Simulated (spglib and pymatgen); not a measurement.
**DyGa$_{2}$Cu$_{3}$ in P6/mmm**

Space group P6/mmm (No. 191); a = b = 5.255 Å, c = 4.016 Å, α = β = 90.00°, γ = 120.00°

```json
[
 {"atom": "Dy", "site": "1a", "symmetry": "6/mmm", "x": "0.0000", "y": "0.0000", "z": "0.0000"},
 {"atom": "Ga", "site": "2c", "symmetry": "-6m2", "x": "0.3333", "y": "0.6667", "z": "0.0000"},
 {"atom": "Cu", "site": "3g", "symmetry": "mmm", "x": "0.5000", "y": "0.5000", "z": "0.5000"}
]
```

In the conventional cell, repeated periodically, the Ga atom at (0.3333, 0.6667, 0.0000) of the first cell is replaced by Sc; no atom relaxes.

Question: Give the symmetry of the changed crystal and its independent sites.

Answer: Hexagonal, point group -6m2 (order 12, from 24), Pearson symbol hP6. (No energy is implied.) Sites in one of the equivalent settings:

Space group P-6m2 (No. 187); a = 5.255 Å, b = 5.255 Å, c = 4.016 Å, α = 90.00°, β = 90.00°, γ = 120.00°

| atom | site | symmetry | x | y | z |
|---|---|---|---|---|---|
| Dy | 1a | -6m2 | 0.0000 | 0.0000 | 0.0000 |
| Sc | 1c | -6m2 | 0.3333 | 0.6667 | 0.0000 |
| Ga | 1e | -6m2 | 0.6667 | 0.3333 | 0.0000 |
| Cu | 3k | mm2 | 0.5000 | 0.5000 | 0.5000 |

The structure is the DFT-relaxed one (GGA, GGA+U or r2SCAN) of Materials Project entry mp-568354. (spglib and pymatgen; tolerance 0.01 Å.)
